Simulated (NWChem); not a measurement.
```json
[
 {"": "A", "SMILES": "[NH]=[Ti]([OH])[NH2]", "formula": "TiN2H4O", "geometry optimised at": "PBE-D3(BJ)/def2-SVP"},
 {"": "B", "SMILES": "CCB(Cl)Cl", "formula": "C2H5BCl2", "geometry optimised at": "PBE0/def2-SVP"},
 {"": "C", "SMILES": "[Si](O)OC", "formula": "CH4O2Si, singlet", "geometry optimised at": "PBE0/def2-SVP"},
 {"": "D", "SMILES": "O=C[C@H](F)[SiH3]", "formula": "C2H5FOSi", "geometry optimised at": "PBE0/def2-SVP"}
]
```

Question: Rank by dipole moment, lowest first, as NWChem gives it at HCTH/407/6-31G*. Flexible species stand in one conformer each, which need not be the lowest.

Answer: A (0.63 D), D (1.22 D), B (1.64 D), C (2.17 D)
